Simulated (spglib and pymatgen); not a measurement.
This cell was written in a non-standard basis with a shifted origin.

```
CELL_PARAMETERS angstrom
      7.70700     0.00000     0.00000
      7.70700     8.21033     0.00000
      4.18519     0.00000     9.82970
ATOMIC_POSITIONS crystal
  I  0.84380 0.98638 0.02321
  I  0.85864 0.48638 0.46997
  I  0.17342 0.23328 0.79790
  I  0.36484 0.98018 0.46997
  I  0.63073 0.23328 0.38984
  I  0.35000 0.48018 0.02321
  I  0.57791 0.73328 0.10334
  I  0.03522 0.73328 0.69528
  Rb 0.14663 0.23328 0.16324
  Rb 0.69765 0.23328 0.70823
  Rb 0.51099 0.73328 0.78495
  Rb 0.06201 0.73328 0.32994
  Zn 0.94145 0.73328 0.96020
  Zn 0.26719 0.23328 0.53298
```

Q: Determine the space group and list the independent atoms.

A: Monoclinic, point group 2/m, Pearson symbol mP14; the primitive cell holds 14 atoms. Sites, in one of the equivalent choices of origin:

Space group P2₁/m (No. 11); a = 7.7070 Å, b = 8.2103 Å, c = 10.4416 Å, α = γ = 90.00°, β = 109.71°

```csv
atom,site,symmetry,x,y,z
Rb,2e,m,0.6950,0.2500,0.0384
Rb,2e,m,0.2090,0.7500,0.4167
Zn,2e,m,0.3007,0.2500,0.2136
I,2e,m,0.1296,0.2500,0.9487
I,2e,m,0.0803,0.2500,0.3568
I,4f,1,0.4808,0.0031,0.7234
```

The structure is the DFT-relaxed one (GGA, GGA+U or r2SCAN) of Materials Project entry mp-30018. By spglib and pymatgen, symprec 0.01 Å.
